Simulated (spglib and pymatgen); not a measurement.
# Ce(AlZn)₂: a form to analyse

```cif
data_Al4Ce2Zn4
_chemical_formula_sum 'Ce2 Al4 Zn4'
_space_group_name_H-M_alt 'I4/mmm'
_space_group_IT_number 139
_space_group_name_Hall '-I 4 2'
_cell_length_a 4.20135
_cell_length_b 4.20135
_cell_length_c 10.90125
_cell_angle_alpha 90.000
_cell_angle_beta 90.000
_cell_angle_gamma 90.000
loop_
_atom_site_label
_atom_site_type_symbol
_atom_site_symmetry_multiplicity
_atom_site_Wyckoff_symbol
_atom_site_fract_x
_atom_site_fract_y
_atom_site_fract_z
_atom_site_occupancy
Ce1 Ce 2 a 0.00000 0.00000 0.00000 1
Al1 Al 4 d 0.00000 0.50000 0.25000 1
Zn1 Zn 4 e 0.00000 0.00000 0.38773 1
```

Q: Which lines does a powder of this crystal give with neutron radiation (λ = 1.5401 Å)?

A: Simulated powder pattern, neutron, λ = 1.5401 Å (kinematic, ideal powder, no thermal factors, coherent scattering alone; the 30 strongest lines at most, above 1 %, up to 2θ = 90°):

| 2θ (°) | I/Imax (%) | hkl |
|---|---|---|
| 22.66 | 17 | (101) |
| 30.05 | 30 | (110) |
| 32.54 | 69 | (103) |
| 34.34 | 100 | (112) |
| 43.01 | 97 | (200) |
| 45.09 | 55 | (114) |
| 46.90 | 74 | (105) |
| 49.15 | 8.4 | (211) |
| 50.15 | 3.7 | (006) |
| 54.95 | 55 | (213) |
| 59.58 | 8.9 | (116) |
| 62.45 | 53 | (220) |
| 63.65 | 1.0 | (107) |
| 65.51 | 87 | (215) |
| 67.34 | 2.6 | (301) |
| 68.16 | 9.3 | (206) |
| 68.82 | 19 | (008) |
| 70.85 | 14 | (310) |
| 72.21 | 19 | (303) |
| 73.25 | 58 | (312) |
| 76.88 | 7.5 | (118) |
| 79.92 | 1.5 | (217) |
| 80.30 | 47 | (314) |
| 81.62 | 33 | (305) |
| 82.85 | 5.8 | (109) |
| 83.31 | 4.0 | (321) |
| 84.07 | 7.3 | (226) |
| 84.69 | 59 | (208) |
| 87.89 | 30 | (323) |
| 89.88 | 1.2 | (0 0 10) |

The structure is the DFT-relaxed one (GGA, GGA+U or r2SCAN) of Materials Project entry mp-3286. Analysis: spglib and pymatgen, 0.01 Å.
